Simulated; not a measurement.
The lowest singlet and triplet of C2H4 (SMILES [CH]C); geometries from B3LYP-D3(BJ)/def2-TZVP, each state relaxed from the structure named, with no frequency check.
Singlet (charge 0, multiplicity 1):
```xyz
6

C      0.759    -0.416     0.041
C     -0.557     0.181    -0.084
H      1.481     0.423     0.102
H     -0.649     0.293     1.030
H     -1.362    -0.494    -0.377
H     -0.684     1.188    -0.500
```
Triplet (charge 0, multiplicity 3):
```xyz
6

C      0.79330    -0.28875    -0.10908
C     -0.59406     0.13850     0.04367
H      1.75275     0.14105     0.14000
H     -0.86476     0.29820     1.09750
H     -1.28308    -0.61378    -0.35218
H     -0.80033     1.07602    -0.49286
```

A positive gap puts the triplet lower; no zero-point energy. R- takes a restricted singlet. U- takes an unrestricted singlet (broken symmetry where lower, unprojected). The triplet is unrestricted in single-reference levels. Active spaces average the two states.

Correlated levels freeze the cores.

Run with an electronic-structure code (Gaussian basis) for Hartree–Fock, density functionals and correlated methods. Values without a source in brackets are computed.

**Question.** What gap E(singlet) − E(triplet), adiabatic does FIC-MRCISD+Q on SA-CASSCF(2,2)/cc-pVTZ give?

**Answer.** 20 kJ/mol

**Question.** Estimate the gap E(singlet) − E(triplet), adiabatic that R-CCSDT/cc-pVDZ returns for this input.

**Answer.** 27 kJ/mol

**Question.** What gap E(singlet) − E(triplet), adiabatic does U-HF/cc-pVQZ (spin-contaminated) give?

**Answer.** 75 kJ/mol

Doubts at one or more of the structures used: a restricted determinant that unrestricted orbitals would lower (R-CCSDT/cc-pVDZ).

The program is a quantum-chemistry and plane-wave code.
